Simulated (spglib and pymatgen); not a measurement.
Consider the following.

```
Ba(GaPt)2
1.0
    8.44832     0.00000     0.00000
    0.00000     6.67145     0.00000
   -0.80925     0.00000     8.17924
Ba Ga Pt
4 8 8
Direct
  0.23422   0.11095   0.50086
  0.76578   0.88905   0.49914
  0.76578   0.61095   0.99914
  0.23422   0.38905   0.00086
  0.55941   0.15378   0.80947
  0.44059   0.84622   0.19053
  0.44059   0.65378   0.69053
  0.55941   0.34622   0.30947
  0.07438   0.92401   0.87471
  0.92562   0.07599   0.12529
  0.92562   0.42401   0.62529
  0.07438   0.57599   0.37471
  0.62591   0.09888   0.10715
  0.37409   0.90112   0.89285
  0.37409   0.59888   0.39285
  0.62591   0.40112   0.60715
  0.14333   0.82829   0.17516
  0.85667   0.17171   0.82484
  0.85667   0.32829   0.32484
  0.14333   0.67171   0.67516
```

Problem. Reduce this cell to its standard setting and name the space group.

Solution. Monoclinic, point group 2/m, Pearson symbol mP20; the primitive cell holds 20 atoms. Sites, in one of the equivalent choices of origin:

Space group P2₁/c (No. 14); a = 8.448 Å, b = 6.671 Å, c = 8.219 Å, α = γ = 90.00°, β = 95.65°

```csv
atom,site,symmetry,x,y,z
Ba,4e,1,0.2342,0.3891,0.0009
Ga,4e,1,0.5594,0.3462,0.3095
Ga,4e,1,0.0744,0.5760,0.3747
Pt,4e,1,0.6259,0.0989,0.1071
Pt,4e,1,0.1433,0.8283,0.1752
```

Coordinates from mp-504985 of the Materials Project (computed, not measured). Analysis: spglib and pymatgen, 0.01 Å.
